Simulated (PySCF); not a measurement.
## Worked example: entropy of an ideal gas

C2Br2ClF, SMILES FC(Cl)=C(Br)Br.

Coordinates come from a PBE-D3(BJ)/def2-SVP optimisation. The structure was generated by enumeration, and PubChem lists no compound with its InChIKey, so it may never have been made.

PBE-D3(BJ)/def2-SVP (PySCF) gives the harmonic wavenumbers 101, 135, 167, 273, 275, 349, 458, 521, 775, 878, 1175, 1633 cm⁻¹ and the rotational temperatures 0.0604, 0.0440, 0.0254 K. The molar mass is 238.28 g/mol, the symmetry number 1, the spin multiplicity 1.

Task: Work out the entropy at 298.15 K and 1 atm in the rigid-rotor, harmonic-oscillator model.

Result: 
Translation (Sackur–Tetrode at 1 atm): S = R[1.5 ln M + 2.5 ln T − 1.16487] = 177.0 J/(mol K).
Rotation: q = (√π/σ) T^1.5/√(θA θB θC) = 1110000, S = R[ln q + 3/2] = 128.2 J/(mol K).
Vibration: with u = 1.4388 ν/T, each mode gives R[u/(e^u − 1) − ln(1 − e^−u)]:
```tsv
ν (cm⁻¹)	modes	u	S (J/(mol K))
101	1	0.49	14.37
135	1	0.65	12.02
167	1	0.81	10.33
273	1	1.32	6.60
275	1	1.33	6.55
349	1	1.68	4.90
458	1	2.21	3.23
521	1	2.51	2.54
775	1	3.74	0.96
878	1	4.24	0.64
1175	1	5.67	0.19
1633	1	7.88	0.03
```
These are all the modes. Sum 62.4 J/(mol K).
Spin: R ln 1 = 0.0 J/(mol K).
Total 367.6 J/(mol K); the program's own thermochemistry gives 367.6. Translation makes up 48 % and vibration 17 %. Anharmonicity, hindered rotation and orbital degeneracy are left out.
